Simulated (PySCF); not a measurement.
Gas-phase reaction: 2 CH₂F₂ + 2 C₂HF → 3 CH₂CF₂

Computed with PySCF and rigid-rotor harmonic-oscillator thermochemistry at 1 bar. † marks an energy on the PBE0/def2-TZVP geometry and frequencies; other levels use their own. MP2 freezes the core. 6-31G* has spherical d functions here. All species are closed-shell singlets. B3LYP is the form with VWN-RPA correlation. MP2 isn't extrapolated to the basis-set limit; its ΔH°(298 K) is -357.6 kJ in def2-SVP and -346.1 kJ in def2-TZVPP. The harmonic model lacks anharmonicity and excited electronic states, which grow with temperature; levels with a mode under 35 cm⁻¹ are left out.

```json
[
 {"level": "B3LYP/6-31G*", "ΔE electronic, kJ": "-413", "ΔH°(298 K), kJ": "-410", "ΔS°(298 K), J/K": "-159", "ΔG°(2500 K), kJ": "-23"},
 {"level": "HF/def2-TZVP†", "ΔE electronic, kJ": "-346", "ΔH°(298 K), kJ": "-343", "ΔS°(298 K), J/K": "-157", "ΔG°(2500 K), kJ": "38"},
 {"level": "MP2/def2-SVP†", "ΔE electronic, kJ": "-361", "ΔH°(298 K), kJ": "-358", "ΔS°(298 K), J/K": "-157", "ΔG°(2500 K), kJ": "24"},
 {"level": "MP2/def2-TZVPP†", "ΔE electronic, kJ": "-349", "ΔH°(298 K), kJ": "-346", "ΔS°(298 K), J/K": "-157", "ΔG°(2500 K), kJ": "35"},
 {"level": "PBE/def2-SVP", "ΔE electronic, kJ": "-431", "ΔH°(298 K), kJ": "-428", "ΔS°(298 K), J/K": "-157", "ΔG°(2500 K), kJ": "-50"},
 {"level": "PBE/def2-TZVP†", "ΔE electronic, kJ": "-397", "ΔH°(298 K), kJ": "-394", "ΔS°(298 K), J/K": "-157", "ΔG°(2500 K), kJ": "-13"},
 {"level": "PBE0/def2-TZVP", "ΔE electronic, kJ": "-403", "ΔH°(298 K), kJ": "-400", "ΔS°(298 K), J/K": "-157", "ΔG°(2500 K), kJ": "-19"},
 {"level": "ωB97M-V/def2-TZVP†", "ΔE electronic, kJ": "-387", "ΔH°(298 K), kJ": "-384", "ΔS°(298 K), J/K": "-157", "ΔG°(2500 K), kJ": "-2"}
]
```
ΔH° is lowest at PBE/def2-SVP and highest at HF/def2-TZVP†. No reference value is set beside these.
